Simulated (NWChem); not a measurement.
```
                   SMILES   formula       geometry optimised at
-  ----------------------  --------  --------------------------
A       [NH2][Ga]([F])[F]   GaNH2F2               PBE0/def2-SVP
B  [NH2][Ge@@H]1[N]=C[O]1  CH4GeN2O               PBE0/def2-SVP
C         [CH3][Be][GeH3]   CH6BeGe               PBE0/def2-SVP
D                FC1=COC1    C3H3FO  B3LYP/6-31G* (spherical d)
```

Task: Rank by dipole moment, lowest first, as NWChem gives it at MPW1K/6-31G*. Flexible species stand in one conformer each, which need not be the lowest.

Result: D (0.47 D), C (1.41 D), B (2.94 D), A (3.36 D)
